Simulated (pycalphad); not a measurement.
Effect of Cu content in Al-Li-Cu

Computed with pycalphad from the COST 507 light-alloy database (1999), at 1 atm. These are 1990s assessments: newer ones move some temperatures and phases. Phase fractions are per mole of atoms. Kinetics are ignored, which matters at the lower temperatures.

One of these alloys has its liquidus at 626 °C, its solidus at 533 °C, and holds fcc 0.81, ALCULI_TB 0.13, ALCULI_T1 0.06 at 152 °C. Which?
(A) Al-2.73Li-0.94Cu (at.%)
(B) Al-2.73Li-1.88Cu (at.%)
(C) Al-2.73Li-2.82Cu (at.%)
(D) Al-2.73Li-7.52Cu (at.%)
(E) Al-2.73Li-3.76Cu (at.%)
(F) Al-2.73Li-5.64Cu (at.%)

F, Al-2.73Li-5.64Cu (at.%). The others: Al-2.73Li-0.94Cu (at.%), liquidus 655, solidus 592; Al-2.73Li-1.88Cu (at.%), liquidus 649, solidus 548; Al-2.73Li-2.82Cu (at.%), liquidus 644, solidus 533; Al-2.73Li-3.76Cu (at.%), liquidus 638, solidus 533; Al-2.73Li-7.52Cu (at.%), liquidus 614, solidus 533

Database names, with the compositions (at.%) that they take in these runs: ALCULI_TB: Al 60 Cu 32 Li 8; ALCULI_T1: Al 50 Li 25 Cu 25.
